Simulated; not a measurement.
Converging the k-point mesh: CuI (R3m, 2 atoms in the cell)

```
CELL_PARAMETERS angstrom
      0.00000     3.04013     3.04013
      3.04013     0.00000     3.04013
      3.04013     3.04013     0.00000
ATOMIC_POSITIONS crystal
  Cu 0.00475 0.00475 0.00475
  I  0.25000 0.25000 0.25000
```

Method of the run: PBEsol, default PAW files made with PBE (plane waves).

Base settings: basis.ecutwfc = 420 eV; kpoints.mp_grid.grid = 7 7 7; hamiltonian.xc = pbesol; hamiltonian.pseudopotentials = {kind: paw} (the program's default PAW files); scf.occupations.method = fermi_dirac; scf.occupations.width = 0.05 eV.

The second cell is the first with its lattice scaled by 0.98.

Only quantities that move along the ladder and can be compared are tabulated.

The count of work is k-points × plane waves × bands × iterations; it is no time. 

The starting cell has typed, rounded lattice constants, without a prior relaxation at this level. Its lattice was rescaled by up to half a per cent. One atom was moved a little off its site on purpose. Spin-orbit coupling is off. The program's pressure includes its estimate of the finite-basis (Pulay) stress.

| kpoints.mp_grid.grid | free energy less the last step's (meV/atom) | energy of the compressed cell less the first (meV/atom) | pressure (GPa) | gap on the mesh (eV) | count of work / last |
|---|---|---|---|---|---|
| 2 2 2 | 452.82 | 32.73 | 1.70 | 1.025 | 0.0060 |
| 3 3 3 | 81.37 | -6.20 | -1.82 | 0.972 | 0.0077 |
| 4 4 4 | 18.11 | -14.58 | -2.58 | 0.972 | 0.017 |
| 5 5 5 | 4.70 | -16.74 | -2.77 | 0.974 | 0.024 |
| 6 6 6 | 1.40 | -17.34 | -2.82 | 0.975 | 0.041 |
| 7 7 7 | 0.47 | -17.53 | -2.83 | 0.976 | 0.056 |
| 8 8 8 | 0.17 | -17.57 | -2.84 | 0.976 | 0.083 |
| 9 9 9 | 0.07 | -17.60 | -2.84 | 0.976 | 0.11 |
| 10 10 10 | 0.03 | -17.60 | -2.84 | 0.976 | 0.15 |
| 11 11 11 | 0.02 | -17.61 | -2.84 | 0.976 | 0.19 |
| 12 12 12 | 0.01 | -17.60 | -2.84 | 0.976 | 0.24 |
| 13 13 13 | 0.00 | -17.60 | -2.84 | 0.976 | 0.30 |
| 15 15 15 | 0.00 | -17.60 | -2.84 | 0.976 | 0.44 |
| 17 17 17 | 0.00 | -17.60 | -2.84 | 0.976 | 0.63 |
| 18 18 18 | 0.00 | -17.60 | -2.84 | 0.976 | 0.74 |
| 20 20 20 | 0.00 | -17.60 | -2.84 | 0.976 | 1.0 |

Coarsest kpoints.mp_grid.grid that holds the pressure within 0.2 GPa of the last step, with all finer ones: 5 5 5, at 0.024 of the last step's count of work; the step before is off by 0.26 GPa.

Coarsest kpoints.mp_grid.grid that holds the free energy within 1 meV/atom of the last step, with all finer ones: 7 7 7, at 0.056 of the last step's count of work; the step before is off by 1.4 meV/atom.

The energy difference between the two cells stays within 1 meV/atom of the last step's from 5 5 5 on, the total only from 7 7 7 on: much of the error is common to both cells and cancels.

Keys are those of the program.
